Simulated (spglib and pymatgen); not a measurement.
Space group Pmma (No. 51); a = 4.2785 Å, b = 2.9053 Å, c = 4.5582 Å, α = β = γ = 90.00°

| atom | site | symmetry | x | y | z |
|---|---|---|---|---|---|
| Ti | 2f | mm2 | 0.2500 | 0.5000 | 0.7488 |
| Fe | 2e | mm2 | 0.2500 | 0.0000 | 0.3028 |
| H | 2a | .2/m. | 0.0000 | 0.0000 | 0.0000 |

Task: List the strongest reflections for Cu Kα radiation (λ = 1.54184 Å).

Result: Simulated powder pattern, Cu Kα, λ = 1.54184 Å (kinematic, ideal powder, no thermal factors, no anomalous dispersion; the 30 strongest lines at most, above 1 %, up to 2θ = 90°):

```
2θ (°)  I/Imax (%)          hkl
------  ----------  -----------
19.47          5.9        (001)
30.78          1.1        (010)
36.68          2.2        (011)
39.54           25        (002)
42.25           26        (200)
42.52          100        (111)
45.07          5.0        (102)
46.92          1.5        (201)
55.57          5.5        (112)
57.16          1.5        (211)
59.24           14        (202)
60.98          2.0        (003)
64.10          7.1        (020)
69.86          2.3        (013)
73.78          9.7        (113)
76.98          1.7        (203)
77.43           14        (311)
78.00          5.6        (022)
79.81          6.8        (220)
81.78          1.5        (122)
85.15          3.4  (213)+(004)
87.37          1.3        (312)
88.87          1.5        (104)
```

The structure is the DFT-relaxed one (GGA, GGA+U or r2SCAN) of Materials Project entry mp-1077746. Analysis: spglib and pymatgen, 0.01 Å.
